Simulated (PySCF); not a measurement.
Gas-phase reaction: 2 AlF₃ + 4 Al₂O₂ = 3 F₂O + 5 Al₂O

Energies from PySCF (xtb for GFN2), thermal terms from the rigid-rotor harmonic-oscillator model, ideal gas at 1 bar. The comparison is the NASA 1993 polynomial table, which mixes measured and estimated data. After a fit of one offset per element over all species, the range-separated, M06-2X, PBE0/def2-QZVP and CCSD(T)/def2-TZVPP enthalpies, where run, lie to one side of the table for Al₂O₂ (+36 kJ/mol), Al₂O (-34 kJ/mol): a fault of the table's entry, another state or a shared error of the levels is possible; this was not checked at source. † marks an energy on the PBE0/def2-TZVP geometry and frequencies; other levels use their own. MP2 and CCSD(T) freeze the core. 6-31G* has spherical d functions here. All species are closed-shell singlets. B3LYP is the form with VWN-RPA correlation. MP2 isn't extrapolated to the basis-set limit. CCSD(T) isn't extrapolated to the basis-set limit. Strong static correlation: Al₂O₂. The table's entry may be an old estimate for AlF₃, Al₂O₂, F₂O, Al₂O (not checked at source). Warning, large T1 diagnostic: Al₂O, Al₂O₂ (CCSD(T)/def2-SVP†).

```json
[
 {"level": "table", "ΔH°(298 K), kJ": "3344.5"},
 {"level": "B3LYP/6-31G*", "ΔH°(298 K), kJ": "…"},
 {"level": "B3LYP/def2-TZVP†", "ΔH°(298 K), kJ": "3029.9"},
 {"level": "BLYP/def2-TZVP†", "ΔH°(298 K), kJ": "2976.1"},
 {"level": "CCSD(T)/def2-SVP†", "ΔH°(298 K), kJ": "…"},
 {"level": "GFN2-xTB", "ΔH°(298 K), kJ": "…"},
 {"level": "MP2/def2-TZVPP†", "ΔH°(298 K), kJ": "…"},
 {"level": "PBE0/def2-SVP†", "ΔH°(298 K), kJ": "2919.7"},
 {"level": "LDA/def2-TZVP†", "ΔH°(298 K), kJ": "3181.4"}
]
```

Task: Fill in the missing entries.

Result: 
- B3LYP/6-31G*, ΔH°(298 K), kJ: 2888.4
- CCSD(T)/def2-SVP†, ΔH°(298 K), kJ: 3045.8
- GFN2-xTB, ΔH°(298 K), kJ: 3468.4
- MP2/def2-TZVPP†, ΔH°(298 K), kJ: 3500.6
